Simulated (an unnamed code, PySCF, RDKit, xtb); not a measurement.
Complex: PH3 (SMILES P) (first 4 atoms) with CH3NO (SMILES NC=O); geometry from B3LYP-D3(BJ)/def2-TZVP.
(charge 0, multiplicity 1):
```xyz
10

P      0.1640     0.5654    -0.2626
H      1.4398     0.9258    -0.7595
H      0.1494    -0.6993    -0.8989
H     -0.5472     1.2184    -1.2984
N     -0.5125     0.6899     3.3746
C      0.2585    -0.1715     4.0774
O      0.2219    -0.3264     5.2784
H     -1.1821     1.2609     3.8645
H     -0.4278     0.7636     2.3723
H      0.9493    -0.7390     3.4261
```

Monomers are frozen at their geometry in the pair; levels with a basis set take the counterpoise correction. Rows marked so take none. RDKit's UFF carries no charges.

Rows in 6-31G* carry no dispersion term and start afresh at each structure (6-31G* with six Cartesian d functions).

Codes used: unnamed code (Gaussian orbitals); PySCF for 6-31G* rows, the dispersion terms; RDKit for the force fields; xtb for the GFN methods.

Question: One of these levels gives -2.72 kcal/mol for the interaction energy. Name it.
A. UFF
B. B3LYP-D3(BJ)/def2-TZVPPD
C. GFN2-xTB
D. HF/6-31G* (no counterpoise)

Answer: C, GFN2-xTB. The others give 0.61 (UFF), -1.40 (HF/6-31G* (no counterpoise)), -3.03 (B3LYP-D3(BJ)/def2-TZVPPD)

The unnamed code is an electronic-structure program.
